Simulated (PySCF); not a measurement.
C3H7BO2, SMILES CB(C(=O)O)C.

Geometry optimised at B3LYP-D3(BJ)/def2-SVP. One conformer was computed; it need not be the lowest.

Two levels are set side by side: TDA-PBE/def2-SVPD (PySCF) and TDA-M06-2X/def2-SVPD (PySCF). Vertical, same geometry. The lowest singlet is HOMO→LUMO 96 % with PBE and HOMO→LUMO+2 67 %, HOMO→LUMO 18 % with the other functional; states are paired by order. Differences are taken from unrounded values.

| quantity | TDA-M06-2X | TDA-PBE | TDA-PBE minus TDA-M06-2X |
|---|---|---|---|
| lowest singlet excitation (eV) | 5.36 | 4.62 | -0.74 |
| lowest triplet excitation (TDA) (eV) | 4.84 | 4.00 | -0.84 |
| first bright state (f over 0.05) (eV) | 8.24 | 6.52 | -1.71 |
| its oscillator strength | 0.12 | 0.11 | -0.01 |

Functionals without exact exchange tend to place singlet excitations lower, as here. Differences between two approximate levels are no errors against the true value.

Rough cost on one machine, each run with all the roots and properties that it gave: TDA-M06-2X against TDA-PBE about 9 times.
